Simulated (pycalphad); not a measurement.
All values are pycalphad results on the COST 507 light-alloy database (1999) (1 atm), not direct measurements. The database dates from 1999; later assessments differ in places, in temperatures and in the compounds included. Diffusion is slow at the low end, where real alloys seldom reach equilibrium.

Question: How does the equilibrium phase assembly of Cr-88.7Al (wt.%) change on cooling from 2400 K to 520 K?

Answer: 
| T (K) | phases above | phases below |
|---|---|---|
| 1208.9 | LIQUID | AL11CR2 + LIQUID |
| 1044 ± 1 | AL11CR2 + LIQUID | AL13CR2 + LIQUID |
| 934.8 | AL13CR2 + LIQUID | AL13CR2 + FCC_A1 |
Changes were sought between steps of 40 K, so a narrower field can be missed.

Database names, with the compositions (at.%) that they take in these runs: AL11CR2: Al 85 Cr 15; AL13CR2: Al 87 Cr 13. FCC_A1 is fcc.
